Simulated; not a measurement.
## Habitual settings against a tight run: IrF3 (P1, 8 atoms in the cell)

Self-consistent single point.

```xyz
8
Lattice="2.4794 1.4315 4.5716 -2.4794 1.4315 4.5716 0.0000 -2.8630 4.5716" Properties=species:S:1:pos:R:3 pbc="T T T"
Ir    -0.0459    -0.0865    -0.0816
Ir     0.0617     0.0024     6.7976
F      1.7301     0.0802     7.9633
F     -1.7525     0.0149     5.7518
F     -0.6804     1.4452     8.0800
F      0.7316    -1.4066     5.7802
F     -0.8887    -1.4533     7.9987
F      0.8441     1.4038     5.7121
```

Method of the run: LDA (PW92), PAW files made with PBE (plane waves).

Base settings: basis.ecutwfc = 420 eV; kpoints.mp_grid.grid = 6 6 6; hamiltonian.xc = lda; hamiltonian.pseudopotentials = {kind: paw} (the program's default PAW files); scf.occupations.method = fixed.

Tight run (finer mesh or higher cutoff; not a proven limit): basis.ecutwfc: 420 eV → 590 eV; kpoints.mp_grid.grid: 6 6 6 → 9 9 9; scf.convergence.dr2_threshold: default (1e-07 eV) → 1e-09 eV. It gave top of the valence band (on the code's own zero) 8.80 eV; gap on the k-point mesh 0.79 eV; pressure 1.11 GPa; largest force (vector length) 8.492 eV/Å.

Quick runs, as changes from the base:
- A: the base itself
- B: kpoints.mp_grid.grid: 6 6 6 → 4 4 4; scf.convergence.dr2_threshold: default (1e-07 eV) → 0.001 eV
- C: basis.ecutwfc: 420 eV → 250 eV
- D: basis.ecutwfc: 420 eV → 335 eV; kpoints.mp_grid.grid: 6 6 6 → 2 2 2; kpoints.mp_grid.shift: default → 0.5 0.5 0.5
- E: basis.ecutwfc: 420 eV → 210 eV; kpoints.mp_grid.grid: 6 6 6 → 4 4 4; scf.occupations.method: fixed → gaussian; scf.occupations.width: default → 0.136 eV
- F: basis.ecutwfc: 420 eV → 295 eV; kpoints.mp_grid.grid: 6 6 6 → 8 8 8; scf.occupations.method: fixed → gaussian; scf.occupations.width: default → 0.272 eV
- G: kpoints.mp_grid.grid: 6 6 6 → 3 3 3; hamiltonian.xc: lda → b3lyp [B3LYP]
- H: kpoints.mp_grid.grid: 6 6 6 → 2 2 2; hamiltonian.xc: lda → hse06 [HSE06]

Dashes: time of B, D, E, under 30 s; gap of F, left out as unsure on this mesh or at this smearing; energy of G, H, another energy zero; count of G, H, another kind of functional, whose work the count does not hold.

Gaps are read on each run's own mesh, which may miss the band edges.

† marks runs with another functional, U, potentials or spin treatment: their distance from the tight run is not a convergence error alone.

The count of work is k-points × plane waves × bands × iterations; it is no time. Core times come from one kind of shared machine and are given to one figure; runs under 30 s give none.

Pressures in the table are the program's without its Pulay estimate, at a fixed set of plane waves; the tight run's value above holds the estimate.

The starting cell comes from a database of computed structures (which also holds hypothetical and non-ambient phases and stackings), without a prior relaxation at this level. Its atoms were displaced at random from the sites of space group no. 167. Spin-orbit coupling is off. In the base run, forces exceed 1 eV/Å.

| run | energy less tight (meV/atom) | pressure less tight (GPa) | largest miss in a force vector (eV/Å) | gap on the mesh less tight (eV) | count of work / tight | core time / tight (rough) |
|---|---|---|---|---|---|---|
| A | 4.9 | -0.64 | 0.007 | -0.003 | 0.14 | 0.2 |
| B | 5.0 | -0.64 | 0.015 | 0.014 | 0.029 | – |
| C | 1827.6 | -122.79 | 0.461 | -0.041 | 0.072 | 0.09 |
| D | 122.2 | -12.64 | 0.052 | 0.253 | 0.0036 | – |
| E | 5849.1 | -312.10 | 1.831 | -0.076 | 0.017 | – |
| F | 460.0 | -39.13 | 0.121 | – | 0.20 | 0.3 |
| G† | – | 11.46 | 0.700 | 2.432 | – | 0.5 |
| H† | – | 6.23 | 0.331 | 2.171 | – | 0.2 |

Among the runs at the tight run's level, the energy misses run from 4.9 to 5849.1 meV/atom.

Keys are those of the program.
